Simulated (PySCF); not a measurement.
C2H6O2Si2, SMILES [SiH2]1OC=CO[SiH2]1. Heavy atoms are numbered as in [CH:1]1=[CH:2][O:3][SiH2:4][SiH2:5][O:6]1. Hydrogens are named by the atom that carries them.

Coordinates come from a B3LYP-D3(BJ)/def2-SVP optimisation. This is a generated structure with no PubChem entry under its InChIKey; it may be hypothetical.

Level of theory: CAM-B3LYP/def2-TZVP (PySCF).

ESP charges are fitted to the potential on shells at 1.4 to 2.0 van der Waals radii. Atomic charges (e), one atom of each kind:

```tsv
atom	Mulliken	ESP fit
C1 (CH)	-0.01	-0.12
O3	-0.35	-0.23
Si4 (SiH2)	0.31	0.33
H on C1	0.13	0.15
H on Si4	-0.04	-0.07
```

Question: Give the Mayer and Wiberg (Löwdin basis) orders of the bonds. (The exact figures need the calculation; the answer reports its results.)

Answer: 
```
bond     Mayer  Wiberg
-------  -----  ------
C1–C2     1.80    2.07
C2–O3     1.04    1.60
O3–Si4    1.06    1.44
Si4–Si5   0.94    1.06
C1–O6     1.04    1.60
Si5–O6    1.06    1.44
```
